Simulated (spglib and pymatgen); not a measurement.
Space group C2/m (No. 12); a = 10.3113 Å, b = 7.3297 Å, c = 6.9271 Å, α = γ = 90.00°, β = 107.26°

```csv
atom,site,symmetry,x,y,z
Dy,4i,m,0.2218,0.0000,0.1127
Mo,4i,m,0.1378,0.5000,0.2690
Cl,4i,m,0.0105,0.0000,0.7675
O,8j,1,0.1995,0.3094,0.1529
O,4i,m,0.2933,0.0000,0.4646
O,4i,m,0.4572,0.0000,0.2024
```

Which reflections appear in the electron diffraction pattern down [211]?

one of each Friedel pair, out to 0.81 1/Å (kinematic intensities, thin crystal, no double diffraction; above 0.5 % of the strongest):

```json
[
 {"hkl": "1 -1 -1", "g (1/Å)": "0.207", "d (Å)": "4.841", "I (%)": "5.8"},
 {"hkl": "0 2 -2", "g (1/Å)": "0.407", "d (Å)": "2.455", "I (%)": "44"},
 {"hkl": "2 -2 -2", "g (1/Å)": "0.413", "d (Å)": "2.421", "I (%)": "41"},
 {"hkl": "1 1 -3", "g (1/Å)": "0.455", "d (Å)": "2.197", "I (%)": "73"},
 {"hkl": "2 0 -4", "g (1/Å)": "0.578", "d (Å)": "1.730", "I (%)": "100"},
 {"hkl": "2 -4 0", "g (1/Å)": "0.582", "d (Å)": "1.717", "I (%)": "12"},
 {"hkl": "3 -5 -1", "g (1/Å)": "0.744", "d (Å)": "1.344", "I (%)": "22"},
 {"hkl": "0 4 -4", "g (1/Å)": "0.815", "d (Å)": "1.228", "I (%)": "0.6"}
]
```

Coordinates from mp-555683 of the Materials Project (computed, not measured). Analysis: spglib and pymatgen, 0.01 Å.
